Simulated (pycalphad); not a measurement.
## Phase fractions of Ta-82.4Al (at.%)

All values are pycalphad results on the COST 507 light-alloy database (1999) (1 atm), not direct measurements. The database dates from 1999; later assessments differ in places, in temperatures and in the compounds included. Amounts are mole fractions of atoms.

```tsv
T (K)	liquid	AL3M_D022	fcc
1925	1.000	-	-
1775	0.445	0.555	-
1625	0.339	0.661	-
1475	0.311	0.689	-
1325	0.301	0.699	-
1175	0.297	0.703	-
1025	0.296	0.704	-
875	-	0.703	0.297
725	-	0.704	0.296
575	-	0.704	0.296
```

Database names, with the compositions (at.%) that they take in these runs: AL3M_D022: Al 75 Ta 25.
